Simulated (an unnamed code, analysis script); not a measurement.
# Fixed-spin-moment curve of Fe2B, part 2 of 2

Aim: the energy of Fe2B as its total moment is fixed at a series of values, and its answer to a field.

unnamed code; PBE, PAW set soft_2.

So far. Step 3 (The same state on a denser mesh): The run ends ferromagnetic on the main sites, with smaller opposed moments on others, with a net moment of 7.57 μB a cell, against 7.57 μB on the first mesh. Step 4 (The non-magnetic reference): The free collinear run lies 901 meV below it.

The database entry behind the starting cell differs from later determinations by our own check (0.1 to 0.3 % short, probably kX units), so it need not match the best structure at ambient conditions.

## 6. Total moment fixed at 1.093 μB

Level of this step: unnamed-code DFT, collinear, total moment fixed by two Fermi levels; PBE, PAW default (unnamed code).

Two Fermi levels, one a spin, hold the total moment exactly, which reaches states that a free run would leave.

Input file input.yaml:

```yaml
crystal:
  lattice:
    - [-2.5495, 2.5495, 2.12]
    - [2.5495, -2.5495, 2.12]
    - [2.5495, 2.5495, -2.12]
  atoms:
    - { symbol: Fe, position: [0.167, 0.667, 0.834], spin: 0.2734 }
    - { symbol: Fe, position: [0.333, 0.167, 0.5], spin: 0.2732 }
    - { symbol: Fe, position: [0.833, 0.333, 0.166], spin: 0.2732 }
    - { symbol: Fe, position: [0.667, 0.833, 0.5], spin: 0.2732 }
    - { symbol: B, position: [0.75, 0.75, 0.0] }
    - { symbol: B, position: [0.25, 0.25, 0.0] }
magnetization:
  spin_polarized: true
  initial_magnetization: 1.093
  spin_locking: { lock_magnetization: hard }
kpoints:
  mp_grid: { grid: [12, 12, 12] }
hamiltonian:
  xc: pbe
scf:
  occupations: { method: fermi_dirac, width: 0.05 }
  max_iter: 120
  convergence: { dr2_threshold: 1.0e-08 }
basis:
  ecutwfc: 420.0
```

The run is started by

```sh
dft run input.yaml --threads 1 --pin off --max-ram 2048MiB --backend cpu --events-out ev --progress --plain --runs-dir out
```

Numbers of over 12 decimals in the logs are rounded to 6 here.

Log:

```text
Engine: dft, aarch64-unknown-linux-gnu
Pseudopotentials: kind: paw
Pseudopotential: Fe, paw, valence charge 16, recommended cutoff 420 eV (normal), Fe.paw
Pseudopotential: B, paw, valence charge 3, recommended cutoff 420 eV (normal), B.paw
Functional definition: PBE
  parameter kappa = 0.804
  parameter beta = 0.066725
  exchange = pbe_x(kappa = kappa, mu = beta*pi^2/3)
  correlation = pbe_c(beta = beta)
Crystal: 6 atoms, lattice volume = 55.120 Å³
Basis set: ecut = 420 eV, 1039 PW (Γ)
Bands: 43, of which v1, the nominal top of the filled ones, is band 35 counted from 1 (34 counted from 0)
Symmetry: 4 space group operations
Space group: Fmm2 (ITA 42), of the structure as read, at distance tolerance 3.8e-5 Å
Magnetic group: BNS 42.219 (UNI 317), of the structure as read, at distance tolerance 3.8e-5 Å
k-points: 280 of 1728 (time reversal used)
Non-local potential: Fe, projectors of the file, l = 0: 3, l = 1: 2, l = 2: 3, l = 3: 1
Non-local potential: B, projectors of the file, l = 0: 2, l = 1: 2, l = 2: 1
PAW form: soft (Blöchl's): semilocal exchange-correlation on the pseudo side does not see the compensation charge
PAW one-centre angular grid: Fe, 590 points (default); XC on 64 Gauss nodes
PAW one-centre angular grid: B, 110 points (default); XC on 64 Gauss nodes
Initial density: superposition of atomic densities (chi_scale 0.1, normalization cell)
Starting moments: Σ|m| = 1.093 μB on 4 of 6 sites
Initial wavefunctions: pseudopotential atomic-orbital guess
Functional: x = pbe(κ = 0.804, μ = 0.219515), c = pbe(β = 0.066725)
SCF iter   1: F=—  HF=-18236.415238 eV  |F-HF|=—  |Δ(HF+E_count)|=         —  Δρ=8.48e-2 (↑7.64e-2 ↓8.48e-2)  dr2=1.22e1  dr2_m=2.57e-2  M=1.093 μB ∫|m|=1.159 μB  β_m=0.30  ethr=3.10e-3  ⟨swp⟩=6.1  Hψ=79988  notcnv=0
preconditioner: auto → Kerker (q_TF=auto, 2.839 Å⁻¹)  [metal: Δε(μ)=0.001 eV  Ē_g=5.514 eV  σ=0.050 eV  W_gap=0.00  n_scr=16 (ndim 8)  ℏωp=30.8 eV  f_vac=0.000  D(μ)=11.37/eV (n_scr^D=192)]
spin=Collinear: Kerker preconditioning applied to the charge; magnetization (m = ρ↑ − ρ↓) channel mixes plain (no charge-response kernel on spin).
SCF iter   2: F=—  HF=-18232.036598 eV  |F-HF|=—  |Δ(HF+E_count)|=    4.38e0  Δρ=2.81e-2 (↑2.23e-2 ↓2.81e-2)  dr2=1.51e0  dr2_m=2.08e-2  M=1.093 μB ∫|m|=1.188 μB  β_m=0.36  ethr=3.10e-3  ⟨swp⟩=4.0  Hψ=54687  notcnv=0  defer=12
SCF iter   3: F=—  HF=-18232.967866 eV  |F-HF|=—  |Δ(HF+E_count)|=   9.31e-1  Δρ=1.04e-2 (↑1.04e-2 ↓6.92e-3)  dr2=8.91e-2  dr2_m=1.01e-2  M=1.093 μB ∫|m|=1.221 μB  β_m=0.56  ethr=2.15e-3  ⟨swp⟩=2.1  Hψ=31464  notcnv=0  defer=14
SCF iter   4: F=—  HF=-18234.537736 eV  |F-HF|=—  |Δ(HF+E_count)|=    1.57e0  Δρ=9.23e-3 (↑9.23e-3 ↓6.24e-3)  dr2=1.15e-1  dr2_m=1.71e-3  M=1.093 μB ∫|m|=1.264 μB  β_m=0.78  ethr=1.27e-4  ⟨swp⟩=3.1  Hψ=49974  notcnv=0  defer=13
[...]
SCF iter   7: F=—  HF=-18234.790639 eV  |F-HF|=—  |Δ(HF+E_count)|=   1.86e-4  Δρ=9.57e-4 (↑9.57e-4 ↓8.62e-4)  dr2=1.29e-3  dr2_m=4.01e-6  M=1.093 μB ∫|m|=1.297 μB  β_m=0.70  ethr=2.52e-6  ⟨swp⟩=2.1  Hψ=46080  notcnv=0  defer=14
SCF iter   8: F=—  HF=-18234.790593 eV  |F-HF|=—  |Δ(HF+E_count)|=   4.64e-5  Δρ=3.18e-4 (↑3.18e-4 ↓3.03e-4)  dr2=1.57e-4  dr2_m=7.89e-7  M=1.093 μB ∫|m|=1.297 μB  β_m=0.85  ethr=1.85e-6  ⟨swp⟩=2.0  Hψ=30082  notcnv=0  defer=13
SCF iter   9: F=—  HF=-18234.790593 eV  |F-HF|=—  |Δ(HF+E_count)|=   3.04e-8  Δρ=6.56e-5 (↑5.17e-5 ↓6.56e-5)  dr2=5.98e-6  dr2_m=1.74e-7  M=1.093 μB ∫|m|=1.297 μB  β_m=0.92  ethr=2.25e-7  ⟨swp⟩=2.0  Hψ=31752  notcnv=0  defer=13
SCF iter  10: F=—  HF=-18234.790594 eV  |F-HF|=—  |Δ(HF+E_count)|=   7.39e-7  Δρ=5.35e-5 (↑5.35e-5 ↓2.23e-5)  dr2=2.41e-6  dr2_m=2.78e-7  M=1.093 μB ∫|m|=1.297 μB  β_m=0.96  ethr=8.54e-9  ⟨swp⟩=2.0  Hψ=34845  notcnv=0  defer=13
[...]
SCF iter  13: F=-18234.790586 eV  HF=-18234.790595 eV  |F-HF|=8.31e-6  |Δ(HF+E_count)|=   3.44e-6  Δρ=1.26e-4 (↑2.68e-5 ↓1.26e-4)  dr2=8.61e-6  dr2_m=2.00e-6  M=1.093 μB ∫|m|=1.297 μB  β_m=1.00  ethr=2.31e-9  ⟨swp⟩=2.9  Hψ=47088  notcnv=0  defer=13
SCF iter  14: F=-18234.790595 eV  HF=-18234.790599 eV  |F-HF|=3.75e-6  |Δ(HF+E_count)|=   4.29e-6  Δρ=2.25e-4 (↑2.25e-4 ↓1.87e-4)  dr2=1.70e-6  dr2_m=2.12e-5  M=1.093 μB ∫|m|=1.297 μB  β_m=1.00  ethr=2.31e-9  ⟨swp⟩=2.1  Hψ=43161  notcnv=0  defer=13
SCF iter  15: F=-18234.790600 eV  HF=-18234.790611 eV  |F-HF|=1.07e-5  |Δ(HF+E_count)|=   1.21e-5  Δρ=4.06e-4 (↑4.06e-4 ↓3.28e-4)  dr2=3.56e-6  dr2_m=6.78e-5  M=1.093 μB ∫|m|=1.297 μB  β_m=1.00  ethr=2.31e-9  ⟨swp⟩=2.3  Hψ=46709  notcnv=0  defer=13  recentre
SCF iter  16: F=-18234.790604 eV  HF=-18234.790610 eV  |F-HF|=6.55e-6  |Δ(HF+E_count)|=   1.09e-6  Δρ=3.67e-4 (↑3.67e-4 ↓3.53e-4)  dr2=1.90e-7  dr2_m=6.54e-5  M=1.093 μB ∫|m|=1.297 μB  β_m=0.55  ethr=2.31e-9  ⟨swp⟩=2.2  Hψ=39583  notcnv=0  defer=13
SCF iter  17: F=-18234.790615 eV  HF=-18234.790628 eV  |F-HF|=1.35e-5  |Δ(HF+E_count)|=   1.83e-5  Δρ=5.29e-4 (↑5.29e-4 ↓5.00e-4)  dr2=6.12e-7  dr2_m=1.34e-4  M=1.093 μB ∫|m|=1.297 μB  β_m=0.69  ethr=2.71e-10  ⟨swp⟩=3.0  Hψ=50479  notcnv=0  defer=13
SCF iter  18: F=-18234.790653 eV  HF=-18234.790690 eV  |F-HF|=3.69e-5  |Δ(HF+E_count)|=   6.12e-5  Δρ=8.76e-4 (↑8.57e-4 ↓8.76e-4)  dr2=6.42e-7  dr2_m=3.79e-4  M=1.093 μB ∫|m|=1.298 μB  β_m=0.74  ethr=2.71e-10  ⟨swp⟩=3.0  Hψ=55535  notcnv=0  defer=13
SCF iter  19: F=-18234.790782 eV  HF=-18234.790906 eV  |F-HF|=1.24e-4  |Δ(HF+E_count)|=   2.16e-4  Δρ=1.59e-3 (↑1.56e-3 ↓1.59e-3)  dr2=1.99e-6  dr2_m=1.25e-3  M=1.093 μB ∫|m|=1.298 μB  β_m=0.91  ethr=2.71e-10  ⟨swp⟩=3.8  Hψ=70187  notcnv=0  defer=13
SCF iter  20: F=-18234.791260 eV  HF=-18234.791699 eV  |F-HF|=4.39e-4  |Δ(HF+E_count)|=   7.93e-4  Δρ=2.98e-3 (↑2.98e-3 ↓2.96e-3)  dr2=5.26e-6  dr2_m=4.45e-3  M=1.093 μB ∫|m|=1.300 μB  β_m=0.64  ethr=2.71e-10  ⟨swp⟩=4.0  Hψ=72332  notcnv=0  defer=16
SCF iter  21: F=-18234.792988 eV  HF=-18234.794585 eV  |F-HF|=1.60e-3  |Δ(HF+E_count)|=   2.89e-3  Δρ=5.70e-3 (↑5.70e-3 ↓5.66e-3)  dr2=2.91e-5  dr2_m=1.63e-2  M=1.093 μB ∫|m|=1.307 μB  β_m=0.25  ethr=2.71e-10  ⟨swp⟩=4.2  Hψ=77029  notcnv=0  defer=29
SCF iter  22: F=-18234.799834 eV  HF=-18234.805985 eV  |F-HF|=6.15e-3  |Δ(HF+E_count)|=   1.14e-2  Δρ=1.15e-2 (↑1.15e-2 ↓1.12e-2)  dr2=2.61e-4  dr2_m=6.47e-2  M=1.093 μB ∫|m|=1.409 μB  β_m=0.21  ethr=2.71e-10  ⟨swp⟩=5.1  Hψ=88261  notcnv=0  defer=49
```

Wall time 5.5 min (1 thread of Arm Neoverse V2, shared host); peak memory 1 GiB.

The run was cut off at the time left to it in the session, and no result is taken from it.

## 7. Total moment fixed at 2.187 μB

input.yaml, the sections that differ from step 6:

```yaml
crystal:
  lattice:
    - [-2.5495, 2.5495, 2.12]
    - [2.5495, -2.5495, 2.12]
    - [2.5495, 2.5495, -2.12]
  atoms:
    - { symbol: Fe, position: [0.167, 0.667, 0.834], spin: 0.5466 }
    - { symbol: Fe, position: [0.333, 0.167, 0.5], spin: 0.5468 }
    - { symbol: Fe, position: [0.833, 0.333, 0.166], spin: 0.5468 }
    - { symbol: Fe, position: [0.667, 0.833, 0.5], spin: 0.5468 }
    - { symbol: B, position: [0.75, 0.75, 0.0] }
    - { symbol: B, position: [0.25, 0.25, 0.0] }
magnetization:
  spin_polarized: true
  initial_magnetization: 2.187
  spin_locking: { lock_magnetization: hard }
# kpoints, hamiltonian, scf, basis: as in step 6
```

Log:

```text
Engine: dft, aarch64-unknown-linux-gnu
Pseudopotentials: kind: paw
Pseudopotential: Fe, paw, valence charge 16, recommended cutoff 420 eV (normal), Fe.paw
Pseudopotential: B, paw, valence charge 3, recommended cutoff 420 eV (normal), B.paw
Functional definition: PBE
  parameter kappa = 0.804
  parameter beta = 0.066725
  exchange = pbe_x(kappa = kappa, mu = beta*pi^2/3)
  correlation = pbe_c(beta = beta)
Crystal: 6 atoms, lattice volume = 55.120 Å³
Basis set: ecut = 420 eV, 1039 PW (Γ)
[...]
SCF iter  22: F=-18234.908593 eV  HF=-18234.908595 eV  |F-HF|=2.01e-6  |Δ(HF+E_count)|=   1.42e-5  Δρ=2.51e-4 (↑2.51e-4 ↓2.29e-4)  dr2=6.08e-7  dr2_m=2.85e-5  M=2.187 μB ∫|m|=2.571 μB  β_m=0.71  ethr=2.12e-12  ⟨swp⟩=5.2  Hψ=94510  notcnv=0  defer=233
SCF iter  23: F=-18234.908645 eV  HF=-18234.908656 eV  |F-HF|=1.13e-5  |Δ(HF+E_count)|=   6.09e-5  Δρ=4.96e-4 (↑4.93e-4 ↓4.96e-4)  dr2=5.68e-7  dr2_m=1.23e-4  M=2.187 μB ∫|m|=2.571 μB  β_m=0.55  ethr=2.12e-12  ⟨swp⟩=5.9  Hψ=101521  notcnv=0  defer=236
Error: SIGTERM received: cancelled by the caller after 23 completed SCF iterations
```

Wall time 5.5 min (1 thread); peak memory 1 GiB.

The run was cut off at the time left to it in the session, and no result is taken from it.

## 8. Total moment fixed at 5.467 μB

input.yaml, the sections that differ from step 7:

```yaml
crystal:
  lattice:
    - [-2.5495, 2.5495, 2.12]
    - [2.5495, -2.5495, 2.12]
    - [2.5495, 2.5495, -2.12]
  atoms:
    - { symbol: Fe, position: [0.167, 0.667, 0.834], spin: 1.3666 }
    - { symbol: Fe, position: [0.333, 0.167, 0.5], spin: 1.3668 }
    - { symbol: Fe, position: [0.833, 0.333, 0.166], spin: 1.3668 }
    - { symbol: Fe, position: [0.667, 0.833, 0.5], spin: 1.3668 }
    - { symbol: B, position: [0.75, 0.75, 0.0] }
    - { symbol: B, position: [0.25, 0.25, 0.0] }
magnetization:
  spin_polarized: true
  initial_magnetization: 5.467
  spin_locking: { lock_magnetization: hard }
# kpoints, hamiltonian, scf, basis: as in step 7
```

Log:

```text
[...]
Crystal: 6 atoms, lattice volume = 55.120 Å³
Basis set: ecut = 420 eV, 1039 PW (Γ)
Bands: 46, of which v1, the nominal top of the filled ones, is band 35 counted from 1 (34 counted from 0)
Symmetry: 4 space group operations
[...]
k-points: 280 of 1728 (time reversal used)
[...]
Starting moments: Σ|m| = 5.467 μB on 4 of 6 sites
[...]
Per-site moments (μB) at R_I (Å): [(1.426956, 0.897299), (1.426959, 0.897299), (1.426955, 0.897299), (1.426959, 0.897299), (-0.106084, 0.874500), (-0.106084, 0.874500)]
Free energy (F): -18235.452319 eV
[...]
Internal energy: -18235.399744 eV  (E = F + TS)
E sigma→0 (E₀):  -18235.426031 eV
Entropy (-TS):   -0.052576 eV (-8.763 meV/atom)
Fermi energy:    18.256748 (↑ 18.101885, ↓ 18.411610) eV
[...]
[key lines of the parts left out:]
SCF converged after 17 iterations
Magnetization: 5.4670 μB (37.7335 up, 32.2665 down)
```

Elapsed: 4.1 min, on 1 thread; peak memory 1.1 GiB.

The energy is -706 meV from the state without spin, and the largest site carries 1.43 μB, while atom no. 5 (B) stands against the total with -0.11 μB.

## 9. Total moment fixed at 9.841 μB

input.yaml, the sections that differ from step 8:

```yaml
crystal:
  lattice:
    - [-2.5495, 2.5495, 2.12]
    - [2.5495, -2.5495, 2.12]
    - [2.5495, 2.5495, -2.12]
  atoms:
    - { symbol: Fe, position: [0.167, 0.667, 0.834], spin: 2.4604 }
    - { symbol: Fe, position: [0.333, 0.167, 0.5], spin: 2.4602 }
    - { symbol: Fe, position: [0.833, 0.333, 0.166], spin: 2.4602 }
    - { symbol: Fe, position: [0.667, 0.833, 0.5], spin: 2.4602 }
    - { symbol: B, position: [0.75, 0.75, 0.0] }
    - { symbol: B, position: [0.25, 0.25, 0.0] }
magnetization:
  spin_polarized: true
  initial_magnetization: 9.841
  spin_locking: { lock_magnetization: hard }
# kpoints, hamiltonian, scf, basis: as in step 8
```

Log:

```text
[...]
Crystal: 6 atoms, lattice volume = 55.120 Å³
Basis set: ecut = 420 eV, 1039 PW (Γ)
Bands: 48, of which v1, the nominal top of the filled ones, is band 35 counted from 1 (34 counted from 0)
Symmetry: 4 space group operations
[...]
k-points: 280 of 1728 (time reversal used)
[...]
Starting moments: Σ|m| = 9.841 μB on 4 of 6 sites
[...]
Per-site moments (μB) at R_I (Å): [(2.431816, 0.897299), (2.431818, 0.897299), (2.431815, 0.897299), (2.431818, 0.897299), (-0.083481, 0.874500), (-0.083481, 0.874500)]
Free energy (F): -18235.176599 eV
[...]
Internal energy: -18235.149511 eV  (E = F + TS)
E sigma→0 (E₀):  -18235.163055 eV
Entropy (-TS):   -0.027088 eV (-4.515 meV/atom)
Fermi energy:    18.671428 (↑ 19.202387, ↓ 18.140469) eV
[...]
[key lines of the parts left out:]
SCF converged after 16 iterations
Magnetization: 9.8410 μB (39.9205 up, 30.0795 down)
```

It took 3.7 min on 1 thread; peak memory 1.1 GiB.

The energy is -431 meV from the state without spin, and the largest site carries 2.43 μB.

5 more runs differ from these in the same keys alone and are tabled below.

## 10. No field, tight threshold

A field gives a second route to the same curve. A thousand tesla shift each spin by 58 meV, and the threshold is tightened so that small induced moments are resolved.

Input file input.yaml:

```yaml
crystal:
  lattice:
    - [-2.5495, 2.5495, 2.12]
    - [2.5495, -2.5495, 2.12]
    - [2.5495, 2.5495, -2.12]
  atoms:
    - { symbol: Fe, position: [0.167, 0.667, 0.834], spin: 1.94 }
    - { symbol: Fe, position: [0.333, 0.167, 0.5], spin: 1.94 }
    - { symbol: Fe, position: [0.833, 0.333, 0.166], spin: 1.94 }
    - { symbol: Fe, position: [0.667, 0.833, 0.5], spin: 1.94 }
    - { symbol: B, position: [0.75, 0.75, 0.0] }
    - { symbol: B, position: [0.25, 0.25, 0.0] }
magnetization:
  spin_polarized: true
kpoints:
  mp_grid: { grid: [12, 12, 12] }
hamiltonian:
  xc: pbe
scf:
  occupations: { method: fermi_dirac, width: 0.05 }
  max_iter: 120
  convergence: { dr2_threshold: 1.0e-10 }
basis:
  ecutwfc: 420.0
```

Log:

```text
[...]
Crystal: 6 atoms, lattice volume = 55.120 Å³
Basis set: ecut = 420 eV, 1039 PW (Γ)
Bands: 47, of which v1, the nominal top of the filled ones, is band 35 counted from 1 (34 counted from 0)
Symmetry: 16 space group operations
[...]
k-points: 163 of 1728
[...]
Starting moments: Σ|m| = 7.76 μB on 4 of 6 sites
[...]
Per-site moments (μB) at R_I (Å): [(1.942646, 0.897299), (1.942646, 0.897299), (1.942646, 0.897299), (1.942646, 0.897299), (-0.123277, 0.874500), (-0.123277, 0.874500)]
Free energy (F): -18235.647165 eV
[...]
Internal energy: -18235.610992 eV  (E = F + TS)
E sigma→0 (E₀):  -18235.629079 eV
Entropy (-TS):   -0.036174 eV (-6.029 meV/atom)
Fermi energy:    18.355331 eV
[...]
[key lines of the parts left out:]
SCF converged after 15 iterations
Magnetization: 7.5704 μB (38.7852 up, 31.2148 down)
```

Wall time 70 s (1 thread); peak memory 0.83 GiB.

The net moment is 7.57 μB a cell.

## 11. Field of 1500 T

Edit input.yaml of step 10 so:

```diff
@@ -14,2 +14,3 @@
   spin_polarized: true
+  magnetic_field: 1500.0
 kpoints:
```

Log:

```text
[...]
Crystal: 6 atoms, lattice volume = 55.120 Å³
Basis set: ecut = 420 eV, 1039 PW (Γ)
Bands: 47, of which v1, the nominal top of the filled ones, is band 35 counted from 1 (34 counted from 0)
Symmetry: 16 space group operations
[...]
k-points: 163 of 1728
[...]
Starting moments: Σ|m| = 7.76 μB on 4 of 6 sites
[...]
Per-site moments (μB) at R_I (Å): [(2.080220, 0.897299), (2.080220, 0.897299), (2.080220, 0.897299), (2.080220, 0.897299), (-0.119691, 0.874500), (-0.119691, 0.874500)]
Free energy (F): -18236.331620 eV
[...]
Internal energy: -18236.298331 eV  (E = F + TS)
E sigma→0 (E₀):  -18236.314976 eV
Entropy (-TS):   -0.033289 eV (-5.548 meV/atom)
Fermi energy:    18.394637 eV
[...]
[key lines of the parts left out:]
SCF converged after 13 iterations
Magnetization: 8.1703 μB (39.0852 up, 30.9148 down)
```

The job ended after 57 s (1 thread; peak memory 0.79 GiB).

The net moment is 8.17 μB a cell.

2 more runs differ from these in the same keys alone and are tabled below.

## 12. Side runs that gave no result

| changed | outcome |
| --- | --- |
| basis.ecutwfc; hamiltonian.hubbard | cut off at the time limit |

## 13. The curves

The energy less the state without spin by total moment:

| total moment (μB/cell) | energy less the state without spin (meV/cell) |
| --- | --- |
| 0.00 | 0 |
| 3.28 | -330 |
| 4.37 | -522 |
| 5.47 | -706 |
| 6.56 | -847 |
| 7.65 | -901 |
| 8.75 | -800 |
| 9.84 | -431 |

The field that holds a moment is half the difference of the two Fermi levels over μB.

Field that holds the moment against total moment:

| total moment (μB/cell) | field that holds the moment (T) |
| --- | --- |
| 3.28 | -2918 |
| 4.37 | -3042 |
| 5.47 | -2675 |
| 6.56 | -1688 |
| 7.65 | 185 |
| 8.75 | 3114 |
| 9.84 | 9173 |

Site moments:

| total (μB) | Fe no. 1 (μB) | Fe no. 2 (μB) | Fe no. 3 (μB) | Fe no. 4 (μB) | B no. 5 (μB) | B no. 6 (μB) |
| --- | --- | --- | --- | --- | --- | --- |
| 3.28 | 0.8638 | 0.8638 | 0.8638 | 0.8638 | -0.0677 | -0.0677 |
| 4.374 | 1.147 | 1.147 | 1.147 | 1.147 | -0.0881 | -0.0881 |
| 5.467 | 1.427 | 1.427 | 1.427 | 1.427 | -0.1061 | -0.1061 |
| 6.561 | 1.701 | 1.701 | 1.701 | 1.701 | -0.1197 | -0.1197 |
| 7.654 | 1.962 | 1.962 | 1.962 | 1.962 | -0.1231 | -0.1231 |
| 8.748 | 2.208 | 2.208 | 2.208 | 2.208 | -0.112 | -0.112 |
| 9.841 | 2.432 | 2.432 | 2.432 | 2.432 | -0.0835 | -0.0835 |

Table of total moment by field:

| field (T) | total moment (μB/cell) |
| --- | --- |
| 0 | 7.57 |
| 300 | 7.70 |
| 600 | 7.83 |
| 1500 | 8.17 |

A Landau fit E = a2 M² + a4 M⁴ + a6 M⁶ (meV, μB):

Read from the output:

| Quantity | Value |
| --- | --- |
| Landau coefficients a2, a4, a6 | -32.59, 0.2967, -6.77e-5 meV/μB², meV/μB^4, meV/μB^6 |
| r.m.s. miss of the Landau fit | 8.644 meV |

## 14. Results

```
state of the free run                              : ferromagnetic
net moment of the free run                         : 7.57 μB
energy of the free run from the state without spin : -901 meV a cell
lowest of the fixed moments tried                  : M = 7.654 μB, -901 meV
dM/dB between 0 and 300 T                          : 0.446 μB a cell per 1000 T
```

What this shows: At this level the system is magnetic: the free run keeps 1.94 μB on the largest site. No other order was typed. Among the fixed moments, E(M) falls 901 meV below the state without spin and is lowest near 7.654 μB on this grid. The field acts on spins alone. The 13 fixed-moment and field runs took 31 min of wall time, added up. Energies are free energies at a smearing of 0.05 eV, and with partly filled levels differences shift, at times strongly, as the smearing goes to zero.

[Logs and program files are shortened in this print: banners, set-up blocks, solver, clock and traceback lines can be left out without a mark of their own.]

[Logs are printed without paths, hosts, clocks, repeated set-up lines and the standing remarks that a program may print on its own settings, such as how far it seeks lower states.]

[Hosts, paths, dates, database ids (printed as entryN), source tags and the programs' standing remarks are cut or masked in the printed files.]
